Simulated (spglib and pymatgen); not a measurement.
Film: YSnGe, Cmcm (No. 63), a = 4.2295 Å, b = 16.8135 Å, c = 4.0320 Å, α = β = γ = 90.00°.

Substrate: Ge, Fd-3m, origin choice 1 (No. 227), a = b = c = 5.6749 Å, α = β = γ = 90.00°; face (110).

### Question
Find a small coincidence cell for low-index faces of YSnGe on Ge (110), and its misfit.

### Answer
This is not unique; one that fits is lattice matching after Zur and McGill, cells up to 250 Å², about 3 % in length and 1 % in angle, strain as put on the film; geometry alone, chemistry at the interface ignored.

```
film face  film meshes  substrate meshes  area (Å²)  side 1 (Å)  side 2 (Å)  angle (°)  strain 1 (%)  strain 2 (%)
---------  -----------  ----------------  ---------  ----------  ----------  ---------  ------------  ------------
(100)                1                 3       68.3        4.01       17.02       90.0          -0.5          +1.3
(010)                4                 3       68.3        4.01       17.02       90.0          -0.5          +0.6
(001)                6                 9      204.9       13.31       16.54       68.6          -1.5          -2.8
(110)                2                 3       68.3        4.01       17.02       90.0          -0.5          -1.8
```

Ge: Structure: Materials Project mp-32, relaxed with DFT.

Structure: Materials Project mp-1206177, relaxed with DFT. (spglib and pymatgen; tolerance 0.01 Å.)
